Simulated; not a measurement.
Substrate model: Si(100) 2x1 dimer surface, one row of 4 dimers, 5 layers, bottom layer H-capped and fixed, every top atom capped by Br; cell 7.7 x 15.3 Å; one Br removed; about 7 Å thick over its heavy atoms, 24 atoms held; the lower dihydride is canted and the layers over it are shifted sideways by a few tenths of an Å, alike in all states. These are PBE-D3(BJ) (plane waves to 420 eV, PAW) values and carry that method's errors. Sampling: 2x1x1 k points. The slab states are spin-polarised. No spin-orbit coupling. A thicker slab, a larger cell or a denser mesh can move such energies by a tenth of an eV or more. Barriers come from a climbing-image nudged elastic band between relaxed ends, or a saddle search from its top (force threshold 0.05 eV/Å), without zero-point or thermal terms. The saddle order is not shown. The relaxed ends are local minima reached from one prepared geometry each.

Consider this step: Br moves into the neighbouring vacancy of the Br layer (interdimer, along the row).

Start:

```
atom    x (Å)   y (Å)  z (Å)
------  -----  ------  -----
Si(1)   1.673   4.484  7.595
Si(3)   4.083   4.501  7.589
Si(6)   4.714   2.568  6.404
Si(7)   4.704   6.412  6.378
Br(31)  4.818   4.612  9.699
Si(32)  1.662   8.316  7.589
Si(34)  4.057   8.317  7.571
Si(38)  4.709  10.222  6.381
```

End:

| atom | x (Å) | y (Å) | z (Å) |
|---|---|---|---|
| Si(1) | 1.663 | 4.485 | 7.590 |
| Si(3) | 4.058 | 4.487 | 7.579 |
| Si(6) | 4.705 | 2.582 | 6.381 |
| Si(7) | 4.707 | 6.386 | 6.378 |
| Br(31) | 4.796 | 8.120 | 9.704 |
| Si(32) | 1.671 | 8.317 | 7.590 |
| Si(34) | 4.082 | 8.296 | 7.591 |
| Si(38) | 4.714 | 10.229 | 6.409 |

Problem. Give the geometry at the top of the path.

Solution. 
```
atom    x (Å)  y (Å)  z (Å)
------  -----  -----  -----
Si(1)    1.65   4.49   7.59
Si(3)    4.05   4.59   7.60
Si(6)    4.75   2.60   6.47
Si(7)    4.64   6.40   6.22
Br(31)   4.39   6.39   9.43
Si(32)   1.64   8.30   7.59
Si(34)   4.04   8.19   7.62
Si(38)   4.74  10.18   6.48
```
It lies 1.13 eV over the start.

The cell's magnetic moment is 1.0 μB at the start and 1.0 μB at the end.
